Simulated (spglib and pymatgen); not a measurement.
Input:

```
CELL_PARAMETERS angstrom
      5.01777     0.00000     0.00000
      2.48932    14.40025     0.00000
      0.00054     0.43803    17.20962
ATOMIC_POSITIONS crystal
  Ba 0.25030 0.49480 0.29630
  Ba 0.74970 0.50520 0.70370
  Ba 0.61850 0.76470 0.16000
  Ba 0.38150 0.23530 0.84000
  Ba 0.85310 0.28930 0.46550
  Ba 0.14690 0.71070 0.53450
  Ba 0.34700 0.31000 0.09980
  Ba 0.65300 0.69000 0.90020
  Ba 0.00590 0.98250 0.36580
  Ba 0.99410 0.01750 0.63420
  Ba 0.50000 0.00000 0.00000
  Cd 0.19530 0.59730 0.04100
  Cd 0.80470 0.40270 0.95900
  Cd 0.63110 0.74540 0.38830
  Cd 0.36890 0.25460 0.61170
  Cd 0.40010 0.18860 0.31510
  Cd 0.59990 0.81140 0.68490
  Cd 0.05640 0.87830 0.84150
  Cd 0.94360 0.12170 0.15850
  Bi 0.43940 0.11450 0.48230
  Bi 0.56060 0.88550 0.51770
  Bi 0.09010 0.81280 0.01250
  Bi 0.90990 0.18720 0.98750
  Bi 0.84670 0.29870 0.26150
  Bi 0.15330 0.70130 0.73850
  Bi 0.13300 0.74030 0.30110
  Bi 0.86700 0.25970 0.69890
  Bi 0.73690 0.51510 0.11700
  Bi 0.26310 0.48490 0.88300
  Bi 0.27100 0.45770 0.53920
  Bi 0.72900 0.54230 0.46080
  Bi 0.50640 0.98040 0.79090
  Bi 0.49360 0.01960 0.20910
```

Q: What is the symmetry of this crystal? Give space group, standard cell and sites.

A: Triclinic, point group -1, Pearson symbol aP33; the primitive cell holds 33 atoms. Sites, in one of the equivalent choices of origin:

Space group P-1 (No. 2); a = 5.0178 Å, b = 14.6138 Å, c = 17.2152 Å, α = 88.56°, β = 90.00°, γ = 80.19°

| atom | site | symmetry | x | y | z |
|---|---|---|---|---|---|
| Ba | 2i | 1 | 0.2503 | 0.4948 | 0.2963 |
| Ba | 2i | 1 | 0.3815 | 0.2353 | 0.8400 |
| Ba | 2i | 1 | 0.1469 | 0.7107 | 0.5345 |
| Ba | 2i | 1 | 0.3470 | 0.3100 | 0.0998 |
| Ba | 2i | 1 | 0.0059 | 0.9825 | 0.3658 |
| Ba | 1d | -1 | 0.5000 | 0.0000 | 0.0000 |
| Cd | 2i | 1 | 0.1953 | 0.5973 | 0.0410 |
| Cd | 2i | 1 | 0.3689 | 0.2546 | 0.6117 |
| Cd | 2i | 1 | 0.4001 | 0.1886 | 0.3151 |
| Cd | 2i | 1 | 0.9436 | 0.1217 | 0.1585 |
| Bi | 2i | 1 | 0.4394 | 0.1145 | 0.4823 |
| Bi | 2i | 1 | 0.0901 | 0.8128 | 0.0125 |
| Bi | 2i | 1 | 0.8467 | 0.2987 | 0.2615 |
| Bi | 2i | 1 | 0.1330 | 0.7403 | 0.3011 |
| Bi | 2i | 1 | 0.7369 | 0.5151 | 0.1170 |
| Bi | 2i | 1 | 0.2710 | 0.4577 | 0.5392 |
| Bi | 2i | 1 | 0.4936 | 0.0196 | 0.2091 |

Coordinates from mp-607525 of the Materials Project (computed, not measured). By spglib and pymatgen, symprec 0.01 Å.
